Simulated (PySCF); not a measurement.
Computed IR spectrum (relative IR intensity) of a molecule C4H9FO. The structure is a stationary point at ωB97X-D3(BJ)/def2-SVP. Other conformers were not sampled. Method: ωB97X-D3(BJ)/def2-SVP (PySCF 2.14.0). Frequencies are harmonic and unscaled.

Lines under 2 % of the strongest are left out, and lines within 2 cm⁻¹ are merged.

ν (cm⁻¹): 128 (vw), 243 (w), 313 (vs), 478 (w), 533 (w), 852 (vw), 1004 (m), 1073 (m), 1098 (m), 1149 (m), 1155 (m), 1170 (w), 1293 (vw), 1333 (vw), 1353 (w), 1390 (m), 1409 (vw), 1436 (vw), 1480 (w), 1493 (w), 1501 (vw), 3039 (m), 3052 (m), 3066 (m), 3079 (w), 3138 (w), 3141 (w), 3157 (m), 3172 (w), 3884 (m) (against the strongest line: vs over 80 %, s over 45 %, m over 15 %, w over 4 %, vw less)

Which molecule gave these data?
(A) CC(C)(F)CO
(B) C[C@H](O)[C@H](C)F
(C) CC[C@@H](F)CO
(D) COC(C)(C)F

C, CC[C@@H](F)CO
